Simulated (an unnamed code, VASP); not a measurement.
## Sn2Ge in two plane-wave programs

One calculation is typed for both programs; each brings its own data sets. How far apart do they land? The cell is generated by rule, not measured, and may not be a known phase. The cell is taken from a series of runs on this material, whose earlier steps may have relaxed, scaled, displaced or heated it; both programs get it as it stands.

Program: the unnamed code. Level of theory: plane waves, with VASP 6.6.1 beside it; LDA. Results are calculated unless marked as measured.

The structure was built from a prototype and need not be the compound's stable phase.

### 1. The starting structure

It takes space group I4_1/amd (No. 141, tetragonal). The conventional cell has a = 8.309 Å, b = 8.309 Å, c = 11.751 Å, α = 90.00°, β = 90.00°, γ = 90.00°. Nearest to Ge lie 4 Sn at 2.54 to 2.60 Å. Sn has 2 Ge at 2.54 to 2.60 Å nearest. Farther neighbours are not listed.

Coordinates:

```cif
data_structure
_symmetry_space_group_name_H-M 'I4_1/amd:1'
_symmetry_Int_Tables_number 141
_cell_length_a 8.3092
_cell_length_b 8.3092
_cell_length_c 11.7510
_cell_angle_alpha 90.000
_cell_angle_beta 90.000
_cell_angle_gamma 90.000
_cell_volume 811.33
loop_
_atom_site_label
_atom_site_type_symbol
_atom_site_symmetry_multiplicity
_atom_site_Wyckoff_symbol
_atom_site_fract_x
_atom_site_fract_y
_atom_site_fract_z
_atom_site_occupancy
Ge1 Ge 8 e 0.00000 0.00000 0.76451 1
Sn1 Sn 16 h 0.00000 0.72886 0.86372 1
```

### 2. The unnamed code: single point, LDA, pair 1

The unnamed code runs on its default PAW (the set named soft_2) files.

A single point takes one fixed geometry, so differences don't come from the geometry; what else differs is listed under the comparison.

Contents of input.yaml:

```yaml
crystal:
  lattice:
    - [5.87551948, 5.87551948, 0.0]
    - [5.87551948, 0.0, 5.87551948]
    - [5.87551948, 0.0, -5.87551948]
  atoms:
    - { symbol: Ge, position: [0.0290285612, -0.0145142806, -0.0145142806] }
    - { symbol: Ge, position: [-0.0290285612, 0.5145142806, 0.5145142806] }
    - { symbol: Ge, position: [0.5290285612, 0.2354857194, 0.7354857194] }
    - { symbol: Ge, position: [0.4709714388, 0.7645142806, 0.2645142806] }
    - { symbol: Sn, position: [0.2274486844, 0.1574115713, 0.8862756578] }
    - { symbol: Sn, position: [0.2725513156, 0.5925884287, 0.3637243422] }
    - { symbol: Sn, position: [0.7274486844, 0.1362756578, 0.9074115713] }
    - { symbol: Sn, position: [0.7725513156, 0.6137243422, 0.3425884287] }
    - { symbol: Sn, position: [0.2274486844, 0.6151397443, 0.8862756578] }
    - { symbol: Sn, position: [0.2725513156, 0.1348602557, 0.3637243422] }
    - { symbol: Sn, position: [0.7274486844, 0.1362756578, 0.3651397443] }
    - { symbol: Sn, position: [0.7725513156, 0.6137243422, 0.8848602557] }
kpoints:
  mp_grid: { grid: [6, 6, 6] }
hamiltonian:
  xc: lda
scf:
  occupations: { method: methfessel_paxton, width: 0.2 }
output:
  forces: true
  stress: true
  eigenvalues: true
```

Started as:

```sh
$ dft run input.yaml --threads 8 --pin off --max-ram 14336MiB --backend cpu --events-out ev --progress --plain --runs-dir out
```

Numbers of over 12 decimals in the logs are rounded to 6 here.

Log:

```text
Engine: dft, aarch64-unknown-linux-gnu
Pseudopotentials: kind: paw
Pseudopotential: Ge, paw, valence charge 14, recommended cutoff 420 eV (normal), Ge.paw
Pseudopotential: Sn, paw, valence charge 14, recommended cutoff 420 eV (normal), Sn.paw
Functional definition: SPW92
  exchange = slater_x
  correlation = pw_c
Crystal: 12 atoms, lattice volume = 405.666 Å³
Basis set: ecut = 420 eV, 7823 PW (Γ)
Bands: 101, of which v1, the nominal top of the filled ones, is band 84 counted from 1 (83 counted from 0)
Symmetry: 16 space group operations
Space group: I41/amd (ITA 141), of the structure as read, at distance tolerance 7.4e-5 Å
k-points: 30 of 216
Non-local potential: Ge, projectors of the file, l = 0: 2, l = 1: 2, l = 2: 3, l = 3: 1
Non-local potential: Sn, projectors of the file, l = 0: 2, l = 1: 2, l = 2: 2, l = 3: 2
PAW form: soft (Blöchl's): semilocal exchange-correlation on the pseudo side does not see the compensation charge
PAW frozen core: Ge, regenerated for the run's functional, and the local potential with it (the file was generated under x = pbe(κ = 0.804, μ = 0.219515), c = pbe(β = 0.066725))
PAW frozen core: Sn, regenerated for the run's functional, and the local potential with it (the file was generated under x = pbe(κ = 0.804, μ = 0.219515), c = pbe(β = 0.066725))
PAW one-centre angular grid: Ge, 590 points (default); XC on 64 Gauss nodes
PAW one-centre angular grid: Sn, 590 points (default); XC on 64 Gauss nodes
Initial density: superposition of atomic densities (neutral atoms: chi_scale 0, normalization atom), corrected by the library's trained network
Initial wavefunctions: pseudopotential atomic-orbital guess
Functional: x = slater, c = lda
SCF iter   1: F=—  HF=-63890.637642 eV  |F-HF|=—  |Δ(HF+E_count)|=         —  Δρ=5.41e-3  dr2=8.82e-2  ethr=1.77e-3  ⟨swp⟩=7.3  Hψ=12936  notcnv=0
preconditioner: auto → LDOS  [metal: Δε(μ)=0.030 eV  Ē_g=6.850 eV  σ=0.200 eV  W_gap=0.13  n_scr=88 (ndim 8)  ℏωp=12.8 eV  f_vac=0.024  D(μ)=7.16/eV (n_scr^D=50)  β→1.0]
SCF iter   2: F=—  HF=-63890.617918 eV  |F-HF|=—  |Δ(HF+E_count)|=   1.97e-2  S|Δr|=    0.00e0  Δρ=2.53e-3  dr2=2.31e-2  ethr=5.25e-5  ⟨swp⟩=2.0  Hψ=6035  notcnv=0  defer=1
SCF iter   3: F=—  HF=-63890.604711 eV  |F-HF|=—  |Δ(HF+E_count)|=   1.32e-2  S|Δr|=    0.00e0  Δρ=7.03e-4  dr2=1.93e-3  ethr=1.37e-5  ⟨swp⟩=2.0  Hψ=5364  notcnv=0  defer=1
SCF iter   4: F=—  HF=-63890.604024 eV  |F-HF|=—  |Δ(HF+E_count)|=   6.87e-4  S|Δr|=    0.00e0  Δρ=2.04e-4  dr2=1.34e-4  ethr=1.15e-6  ⟨swp⟩=2.0  Hψ=5369  notcnv=0  defer=1
SCF iter   5: F=—  HF=-63890.603954 eV  |F-HF|=—  |Δ(HF+E_count)|=   7.03e-5  S|Δr|=    0.00e0  Δρ=3.76e-5  dr2=5.35e-6  ethr=7.95e-8  ⟨swp⟩=2.0  Hψ=5368  notcnv=0  defer=1
SCF iter   6: F=—  HF=-63890.604016 eV  |F-HF|=—  |Δ(HF+E_count)|=   6.25e-5  S|Δr|=    0.00e0  Δρ=7.59e-6  dr2=2.40e-7  ethr=3.18e-9  ⟨swp⟩=2.2  Hψ=3759  notcnv=0  defer=1
SCF iter   7: F=-63890.604016 eV  HF=-63890.604016 eV  |F-HF|=5.78e-8  |Δ(HF+E_count)|=   5.76e-9  S|Δr|=    0.00e0  Δρ=2.99e-6  dr2=4.95e-8  ethr=5.95e-11  ⟨swp⟩=11.5  Hψ=14367  notcnv=0
SCF 1 converged in 7 iterations: F = -63890.604016 eV  dr2 = 4.95e-8
  greatest PAW one-centre occupation: 0.998 electrons in one spin orbital (limit 2), on the Ge atom at site 2 (counted from 0), in its partial waves of l = 2
SCF converged after 7 iterations
Stability not checked: this state was not tested for a lower state beside it, because cold or Methfessel-Paxton smearing, or corrected tetrahedra, fill the levels in a way that the test cannot read (fill_not_monotonic; see scf.lower_state_search)
Free energy (F): -63890.604016 eV
Harris-Foulkes:  -63890.604016 eV  (|F-HF|=5.78e-8)
Internal energy: -63890.607453 eV  (E = F + TS)
E sigma→0 (E₀):  -63890.604876 eV
Entropy (-TS):   0.003437 eV (0.286 meV/atom)
Fermi energy:    6.352799 eV
--- Per-component energies (eV) ---
  E_band       = -1869.851818
  E_kinetic    = 1940.070137
  E_local      = -20677.819946  (includes V_loc(G=0)·N_el)
  E_nonlocal   = 1454.667740
  E_hartree    = 10268.130871
  E_xc         = -3326.926843
  E_vxc        = -1040.397609  (∫ρ·V_xc dr)
  E_paw        = -39708.783585  (= ΣΔE_a)
  E_vpaw       = -4082.646153  (= ΣTr[D̂ρ^β])
  E_aug_tail   = 0.001192  (compensation charges beyond the density's cutoff)
  E_ewald      = -13850.979511
  E_core_change = 11.032491  (= ΣΔE_core)
  E_smearing   = 0.003437  (= −TS)
  E_closure    = -0.000000  (closes the sum)
  Σ components = -63890.604016   (vs F -63890.604016, Δ=0.00e0)
--- Forces (eV/Å), atoms counted from 1 ---
  atom   1  Ge    -0.00000000     0.34088886     0.00000000
  atom   2  Ge    -0.00000000    -0.34088886     0.00000000
  atom   3  Ge     0.00000000     0.34088886     0.00000000
  atom   4  Ge     0.00000000    -0.34088886     0.00000000
  atom   5  Sn     0.55617411    -0.59126058     0.55617411
  atom   6  Sn    -0.55617411     0.59126058    -0.55617411
  atom   7  Sn     0.55617411    -0.59126058    -0.55617411
  atom   8  Sn    -0.55617411     0.59126058     0.55617411
  atom   9  Sn    -0.55617411    -0.59126058    -0.55617411
  atom  10  Sn     0.55617411     0.59126058     0.55617411
  atom  11  Sn    -0.55617411    -0.59126058     0.55617411
  atom  12  Sn     0.55617411     0.59126058    -0.55617411
  max |Σ_I F_I| component: 5.55e-16 eV/Å
--- Stress (GPa, compression-positive) ---
       -0.380105       0.000000       0.000000
        0.000000      -1.158470       0.000000
        0.000000       0.000000      -0.380105
  P = ⅓ Tr σ = -0.6396 GPa (-6.396 kbar)
--- Band table (eV; the first three rows and the last of 30) ---
  k-point 0: bands = [... 80 lower, 6.2227, 6.2227, 6.3766, 7.1706, 7.1706, 7.4654, 7.6319, 7.8902, ... 13 higher]
  k-point 1: bands = [... 80 lower, 6.1232, 6.1909, 6.5926, 6.6715, 6.8202, 7.3367, 7.5462, 7.9642, ... 13 higher]
  k-point 2: bands = [... 80 lower, 5.8369, 5.8678, 6.1230, 6.4096, 6.4756, 6.6754, 7.1901, 7.4922, ... 13 higher]
  k-point 29: bands = [... 80 lower, 5.3982, 5.3982, 6.2182, 6.2182, 6.4849, 6.4849, 7.1502, 7.1502, ... 13 higher]
```

Wall time 9.3 s (8 threads of Arm Neoverse V2, shared host); peak memory 2.3 GiB.

The run ends at a pressure of -0.64 GPa, with forces up to 0.98 eV/Å.

### 3. VASP: single point, LDA, pair 1

The same cell, functional (in two slightly different forms), mesh and smearing now go to VASP, with its own data sets.

Lines of VASP's logs that name or quote its potential files are left out.

Contents of INCAR:

```
SYSTEM = Sn2Ge
PREC = Accurate
ENCUT = 500
EDIFF = 1E-06
NELM = 120
ISMEAR = 1
SIGMA = 0.2
LREAL = .FALSE.
ALGO = Normal
GGA = PW92
NBANDS = 104
LORBIT = 11
LWAVE = .FALSE.
LCHARG = .FALSE.
ISIF = 2
LASPH = .TRUE.
GGA_COMPAT = .FALSE.
KPAR = 2
```

Contents of POSCAR:

```
Sn2Ge
1.0
    5.8755194800      5.8755194800      0.0000000000
    5.8755194800      0.0000000000      5.8755194800
    5.8755194800      0.0000000000     -5.8755194800
Ge Sn
4 8
Direct
    0.0290285612      0.9854857194      0.9854857194
    0.9709714388      0.5145142806      0.5145142806
    0.5290285612      0.2354857194      0.7354857194
    0.4709714388      0.7645142806      0.2645142806
    0.2274486844      0.1574115713      0.8862756578
    0.2725513156      0.5925884287      0.3637243422
    0.7274486844      0.1362756578      0.9074115713
    0.7725513156      0.6137243422      0.3425884287
    0.2274486844      0.6151397443      0.8862756578
    0.2725513156      0.1348602557      0.3637243422
    0.7274486844      0.1362756578      0.3651397443
    0.7725513156      0.6137243422      0.8848602557
```

Contents of KPOINTS:

```
Automatic mesh
0
Gamma
6 6 6
0 0 0
```

PAW data sets: Ge_d and Sn_d (LDA family, release 64).

Started as:

```sh
$ mpirun -np 2 vasp_std
```

Log:

```text
[banner, memory and clock lines left out]
running    2 mpi-ranks, on    1 nodes
 distrk:  each k-point on    1 cores,    2 groups
 distr:  one band on    1 cores,    1 groups

 POSCAR found type information on POSCAR GeSn
 POSCAR found :  2 types and      12 ions
|                                                                             |
|               ----> ADVICE to this user running VASP <----                  |
|                                                                             |
|     You enforced a specific xc type in the INCAR file but a different       |
|     [... a line on the potential file left out ...]
|     I HOPE YOU KNOW WHAT YOU ARE DOING!                                     |
|                                                                             |

 LDA part: xc-table for (Slater(with rela. corr.)+PW92), standard interpolation
 POSCAR, INCAR and KPOINTS ok, starting setup
 FFT: planning ... GRIDC
 FFT: planning ... GRID_SOFT
 FFT: planning ... GRID
 WAVECAR not read
 entering main loop
       N       E                     dE             d eps       ncg     rms          rms(c)
DAV:   1     0.214778536483E+04    0.21478E+04   -0.76208E+04  7528   0.294E+03
DAV:   2     0.460056912650E+03   -0.16877E+04   -0.16273E+04  6240   0.908E+02
DAV:   3     0.316796239903E+01   -0.45689E+03   -0.44342E+03  6400   0.283E+02
DAV:   4    -0.469201060151E+02   -0.50088E+02   -0.48727E+02  7176   0.100E+02
DAV:   5    -0.491054818824E+02   -0.21854E+01   -0.21676E+01  6872   0.223E+01    0.729E+00
DAV:   6    -0.482509105672E+02    0.85457E+00   -0.15645E+00  8416   0.606E+00    0.361E+00
DAV:   7    -0.480970540715E+02    0.15386E+00   -0.94322E-01  6968   0.324E+00    0.806E-01
DAV:   8    -0.480889503760E+02    0.81037E-02   -0.15678E-01  7040   0.265E+00    0.363E-01
DAV:   9    -0.480884205785E+02    0.52980E-03   -0.23079E-02  7568   0.961E-01    0.123E-01
DAV:  10    -0.480886187216E+02   -0.19814E-03   -0.35606E-03  9080   0.286E-01    0.737E-02
DAV:  11    -0.480885830271E+02    0.35694E-04   -0.27689E-04  7664   0.112E-01    0.194E-02
DAV:  12    -0.480885837805E+02   -0.75346E-06   -0.58833E-05  7984   0.421E-02    0.904E-03
DAV:  13    -0.480885839344E+02   -0.15383E-06   -0.43268E-06  5920   0.114E-02
   1 F= -.48088584E+02 E0= -.48089486E+02  d E =0.270487E-02
```

From OUTCAR (step 3):

```text
ion  position               nearest neighbor table
   1  0.029  0.985  0.985-   5 2.54   9 2.54   7 2.60  11 2.60
   2  0.971  0.515  0.515-   8 2.54  12 2.54  10 2.60   6 2.60
   3  0.529  0.235  0.735-   7 2.54  11 2.54   9 2.60   5 2.60
   4  0.471  0.765  0.265-   6 2.54  10 2.54   8 2.60  12 2.60
   5  0.227  0.157  0.886-   1 2.54   3 2.60
   6  0.273  0.593  0.364-   4 2.54   2 2.60
   7  0.727  0.136  0.907-   3 2.54   1 2.60
   8  0.773  0.614  0.343-   2 2.54   4 2.60
   9  0.227  0.615  0.886-   1 2.54   3 2.60
  10  0.273  0.135  0.364-   4 2.54   2 2.60
  11  0.727  0.136  0.365-   3 2.54   1 2.60
  12  0.773  0.614  0.885-   2 2.54   4 2.60

  LATTYP: Found a face centered cubic cell.
 ALAT       =    11.7510389600

 Subroutine GETGRP returns: Found 16 space group operations
 (whereof  4 operations were pure point group operations)

The static configuration has the point symmetry C_2v.
 The point group associated with its full space group is D_4h.

 Found     30 irreducible k-points:

   k-points           NKPTS =     30   k-points in BZ     NKDIM =     30   number of bands    NBANDS=    104

   dimension x,y,z NGX =    64 NGY =   64 NGZ =   64
   dimension x,y,z NGXF=   128 NGYF=  128 NGZF=  128

   ENCUT  =  500.0 eV  36.75 Ry    6.06 a.u.  15.15 15.15 15.15*2*pi/ulx,y,z

   NELECT =     168.0000    total number of electrons

 k-points in reciprocal lattice and weights: Automatic mesh
   0.00000000  0.00000000  0.00000000       0.005
   0.16666667  0.00000000  0.00000000       0.009
   0.16666667  0.16666667  0.16666667       0.019
   0.33333333  0.00000000  0.00000000       0.009
   0.33333333  0.33333333  0.33333333       0.019
   0.50000000  0.00000000  0.00000000       0.005
   0.50000000  0.50000000  0.50000000       0.009
   0.00000000  0.16666667  0.00000000       0.037
   0.33333333  0.16666667  0.00000000       0.037
[...]
-0.33333333  0.33333333  0.16666667       0.074
   0.16666667  0.50000000  0.33333333       0.037

 average (electrostatic) potential at core
       1 -76.1100       2 -76.1100       3 -76.1100       4 -76.1100       5-102.7298
       6-102.7298       7-102.7298       8-102.7298       9-102.7298      10-102.7298
      11-102.7298      12-102.7298

 E-fermi :   4.1265

 k-point     1 :       0.0000    0.0000    0.0000
  band No.  band energies     occupation
    ...
     79       2.1126      2.00000
     80       2.5568      2.00000
     81       3.9934      1.89457
     82       3.9934      1.89457
     83       4.1471      0.82675
     84       4.9405     -0.00000
     85       4.9405     -0.00000
     86       5.2330     -0.00000
     87       5.4119     -0.00000
     88       5.6671     -0.00000
    ...

 k-point     2 :       0.1667    0.0000    0.0000
  band No.  band energies     occupation
    ...
     78       2.1696      2.00000
     79       2.2325      2.00000
     80       2.3406      2.00000
     81       3.7727      2.03130
     82       3.7727      2.03130
     83       4.5663     -0.00799
     84       4.5663     -0.00799
     85       4.7556     -0.00008
     86       4.7725     -0.00005
     87       5.0029     -0.00000
    ...

 k-point     3 :       0.1667    0.1667    0.1667
  band No.  band energies     occupation
    ...
     78       2.0585      2.00000
     79       2.3677      2.00000
     80       2.4023      2.00000
     81       3.7017      2.01048
     82       3.9473      2.02147
     83       4.3539     -0.06824
     84       4.4857     -0.02916
     85       4.6657     -0.00092
     86       4.7966     -0.00002
     87       5.3920     -0.00000
    ...

  Total       -1.0506361     -3.0509270     -1.0506361     -0.0000000      0.0000000     -0.0000000
  in kB       -4.1494840    -12.0496267     -4.1494840     -0.0000000      0.0000000     -0.0000000
  external PRESSURE =      -6.7828649 kB  Pullay stress =       0.0000000 kB

  energy-cutoff  :      500.00
  volume of cell :      405.67
      direct lattice vectors                 reciprocal lattice vectors
     5.875519480  5.875519480  0.000000000     0.000000000  0.170197717  0.000000000
     5.875519480  0.000000000  5.875519480     0.085098858 -0.085098858  0.085098858
     5.875519480  0.000000000 -5.875519480     0.085098858 -0.085098858 -0.085098858

 POSITION                                       TOTAL-FORCE (eV/Angst)
 -----------------------------------------------------------------------------------
     11.75104      0.17056      0.00000        -0.000000      0.337781     -0.000000
     11.75104      5.70496      0.00000        -0.000000     -0.337781     -0.000000
      8.81328      3.10832     -2.93776        -0.000000      0.337781     -0.000000
      8.81328      2.76720      2.93776         0.000000     -0.337781     -0.000000
      7.46858      1.33638     -4.28246         0.557631     -0.593504      0.557631
      7.22021      1.60138      1.34470        -0.557631      0.593504     -0.557631
     10.40634      4.27414     -4.53082         0.557631     -0.593504     -0.557631
     10.15797      4.53914      1.59306        -0.557631      0.593504      0.557631
     10.15797      1.33638     -1.59306        -0.557631     -0.593504     -0.557631
      4.53082      1.60138     -1.34470         0.557631      0.593504      0.557631
      7.22021      4.27414     -1.34470        -0.557631     -0.593504      0.557631
     13.34410      4.53914     -1.59306         0.557631      0.593504     -0.557631
 -----------------------------------------------------------------------------------
    total drift:                               -0.000000     -0.000000      0.000000

  FREE ENERGIE OF THE ION-ELECTRON SYSTEM (eV)
  ---------------------------------------------------
  free  energy   TOTEN  =       -48.0885839344 eV

  energy  without entropy=      -48.0912887999  energy(sigma->0) =      -48.08948556

 total charge
# of ion       s       p       d       tot
------------------------------------------
    1        1.222   1.167  10.027  12.416
    2        1.222   1.167  10.027  12.416
    3        1.222   1.167  10.027  12.416
    4        1.222   1.167  10.027  12.416
    5        1.269   0.986   9.962  12.217
    6        1.269   0.986   9.962  12.217
    7        1.269   0.986   9.962  12.217
    8        1.269   0.986   9.962  12.217
    9        1.269   0.986   9.962  12.217
   10        1.269   0.986   9.962  12.217
   11        1.269   0.986   9.962  12.217
   12        1.269   0.986   9.962  12.217
--------------------------------------------------
tot         15.043  12.554 119.801 147.398

[... 3 further parts left out ...]
```

The run ends at a pressure of -0.68 GPa, with forces up to 0.99 eV/Å.

### 4. Differences

Known differences besides the potentials themselves: the cutoff is 420 eV in the unnamed code and 500 eV in VASP; VASP's log shows a relativistic correction to its local exchange, the unnamed code's none. Total energies have different zeros and are not compared.

The two programs side by side:

```tsv
quantity	unnamed code	VASP	difference
pressure (GPa)	-0.64	-0.68	+0.04
```

Forces on 10 of the 12 atoms, those with the largest forces and the largest differences (eV/Å; atoms numbered as in POSCAR):

```tsv
atom	unnamed code x, y, z	VASP x, y, z
Ge1	0.000, 0.341, 0.000	0.000, 0.338, 0.000
Ge2	0.000, -0.341, 0.000	0.000, -0.338, 0.000
Ge3	0.000, 0.341, 0.000	0.000, 0.338, 0.000
Sn5	0.556, -0.591, 0.556	0.558, -0.594, 0.558
Sn6	-0.556, 0.591, -0.556	-0.558, 0.594, -0.558
Sn7	0.556, -0.591, -0.556	0.558, -0.594, -0.558
Sn8	-0.556, 0.591, 0.556	-0.558, 0.594, 0.558
Sn10	0.556, 0.591, 0.556	0.558, 0.594, 0.558
Sn11	-0.556, -0.591, 0.556	-0.558, -0.594, 0.558
Sn12	0.556, 0.591, -0.556	0.558, 0.594, -0.558
```

The forces differ by 1.8 meV/Å r.m.s., which is 0.4 % of the r.m.s. force of 0.479 eV/Å (both taken over all components).

[end of part 1 of 2]

[Lines on the potential files, build, host, timing and source positions are cut from VASP's logs without a mark.]

[Logs are printed without paths, hosts, clocks, repeated set-up lines and the standing remarks that a program may print on its own settings, such as how far it seeks lower states.]

[Hosts, paths, dates, database ids (printed as entryN), source tags and the programs' standing remarks are cut or masked in the printed files.]

[VASP runs that did not converge can be left out without a line of their own.]
